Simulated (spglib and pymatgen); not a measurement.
Space group Fm-3m (No. 225); a = b = c = 8.4079 Å, α = β = γ = 90.00°

| atom | site | symmetry | x | y | z |
|---|---|---|---|---|---|
| Sr | 8c | -43m | 0.2500 | 0.2500 | 0.2500 |
| Gd | 4b | m-3m | 0.5000 | 0.5000 | 0.5000 |
| Re | 4a | m-3m | 0.0000 | 0.0000 | 0.0000 |
| O | 24e | 4m.m | 0.0000 | 0.0000 | 0.2341 |

Q: Expand the sites to the full conventional cell.

A: 40 atoms, in fractional coordinates:

| atom | x | y | z |
|---|---|---|---|
| Sr | 0.2500 | 0.2500 | 0.2500 |
| Sr | 0.2500 | 0.2500 | 0.7500 |
| Sr | 0.2500 | 0.7500 | 0.2500 |
| Sr | 0.2500 | 0.7500 | 0.7500 |
| Sr | 0.7500 | 0.2500 | 0.2500 |
| Sr | 0.7500 | 0.2500 | 0.7500 |
| Sr | 0.7500 | 0.7500 | 0.2500 |
| Sr | 0.7500 | 0.7500 | 0.7500 |
| Gd | 0.0000 | 0.0000 | 0.5000 |
| Gd | 0.0000 | 0.5000 | 0.0000 |
| Gd | 0.5000 | 0.0000 | 0.0000 |
| Gd | 0.5000 | 0.5000 | 0.5000 |
| Re | 0.0000 | 0.0000 | 0.0000 |
| Re | 0.0000 | 0.5000 | 0.5000 |
| Re | 0.5000 | 0.0000 | 0.5000 |
| Re | 0.5000 | 0.5000 | 0.0000 |
| O | 0.0000 | 0.0000 | 0.2341 |
| O | 0.0000 | 0.0000 | 0.7659 |
| O | 0.0000 | 0.2341 | 0.0000 |
| O | 0.0000 | 0.2659 | 0.5000 |
| O | 0.0000 | 0.5000 | 0.2659 |
| O | 0.0000 | 0.5000 | 0.7341 |
| O | 0.0000 | 0.7341 | 0.5000 |
| O | 0.0000 | 0.7659 | 0.0000 |
| O | 0.2341 | 0.0000 | 0.0000 |
| O | 0.2341 | 0.5000 | 0.5000 |
| O | 0.2659 | 0.0000 | 0.5000 |
| O | 0.2659 | 0.5000 | 0.0000 |
| O | 0.5000 | 0.0000 | 0.2659 |
| O | 0.5000 | 0.0000 | 0.7341 |
| O | 0.5000 | 0.2341 | 0.5000 |
| O | 0.5000 | 0.2659 | 0.0000 |
| O | 0.5000 | 0.5000 | 0.2341 |
| O | 0.5000 | 0.5000 | 0.7659 |
| O | 0.5000 | 0.7341 | 0.0000 |
| O | 0.5000 | 0.7659 | 0.5000 |
| O | 0.7341 | 0.0000 | 0.5000 |
| O | 0.7341 | 0.5000 | 0.0000 |
| O | 0.7659 | 0.0000 | 0.0000 |
| O | 0.7659 | 0.5000 | 0.5000 |

Coordinates from mp-13936 of the Materials Project (computed, not measured). Analysis: spglib and pymatgen, 0.01 Å.
